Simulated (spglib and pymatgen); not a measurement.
**Ho(SiPt)₂ in I4/mmm**

Space group I4/mmm (No. 139); a = b = 4.189 Å, c = 9.854 Å, α = β = γ = 90.00°

```
atom  site  symmetry       x       y       z
----  ----  --------  ------  ------  ------
Ho      2a     4/mmm  0.0000  0.0000  0.0000
Si      4e       4mm  0.0000  0.0000  0.3826
Pt      4d      -4m2  0.0000  0.5000  0.2500
```

The cell is strained by -2 % along [100]; perpendicular directions and fractional coordinates are kept.

### Question
Which space group has the crystal after this change?

### Answer
Orthorhombic, point group mmm (order 8, from 16), Pearson symbol oI10. Sites in one of the equivalent settings:

Space group Immm (No. 71); a = 4.1050 Å, b = 4.1887 Å, c = 9.8538 Å, α = β = γ = 90.00°

| atom | site | symmetry | x | y | z |
|---|---|---|---|---|---|
| Ho | 2a | mmm | 0.0000 | 0.0000 | 0.0000 |
| Si | 4i | mm2 | 0.0000 | 0.0000 | 0.3826 |
| Pt | 4j | mm2 | 0.0000 | 0.5000 | 0.2500 |

Structure: Materials Project mp-571665, relaxed with DFT. By spglib and pymatgen, symprec 0.01 Å.
